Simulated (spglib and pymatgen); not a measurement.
# Ca₂MnP₂H₄O₁₀ in P-1

Space group P-1 (No. 2); a = 5.5728 Å, b = 5.8482 Å, c = 6.6402 Å, α = 90.15°, β = 102.48°, γ = 108.80°

```
atom  site  symmetry       x       y       z
----  ----  --------  ------  ------  ------
Ca      2i         1  0.3351  0.6029  0.2337
Mn      1a        -1  0.0000  0.0000  0.0000
H       2i         1  0.8109  0.0709  0.5633
H       2i         1  0.0807  0.2840  0.6575
P       2i         1  0.6483  0.2470  0.2329
O       2i         1  0.0682  0.8423  0.3022
O       2i         1  0.3966  0.2461  0.0708
O       2i         1  0.8769  0.3069  0.1175
O       2i         1  0.6170  0.0046  0.3298
O       2i         1  0.3024  0.5415  0.6016
```

Task: List all atoms of the conventional cell.

Result: 19 atoms, in fractional coordinates:

| atom | x | y | z |
|---|---|---|---|
| Ca | 0.3351 | 0.6029 | 0.2337 |
| Ca | 0.6649 | 0.3971 | 0.7663 |
| Mn | 0.0000 | 0.0000 | 0.0000 |
| H | 0.1891 | 0.9291 | 0.4367 |
| H | 0.8109 | 0.0709 | 0.5633 |
| H | 0.0807 | 0.2840 | 0.6575 |
| H | 0.9193 | 0.7160 | 0.3425 |
| P | 0.3517 | 0.7530 | 0.7671 |
| P | 0.6483 | 0.2470 | 0.2329 |
| O | 0.0682 | 0.8423 | 0.3022 |
| O | 0.9318 | 0.1577 | 0.6978 |
| O | 0.3966 | 0.2461 | 0.0708 |
| O | 0.6034 | 0.7539 | 0.9292 |
| O | 0.1231 | 0.6931 | 0.8825 |
| O | 0.8769 | 0.3069 | 0.1175 |
| O | 0.3830 | 0.9954 | 0.6702 |
| O | 0.6170 | 0.0046 | 0.3298 |
| O | 0.3024 | 0.5415 | 0.6016 |
| O | 0.6976 | 0.4585 | 0.3984 |

The structure is the DFT-relaxed one (GGA, GGA+U or r2SCAN) of Materials Project entry mp-23718. By spglib and pymatgen, symprec 0.01 Å.
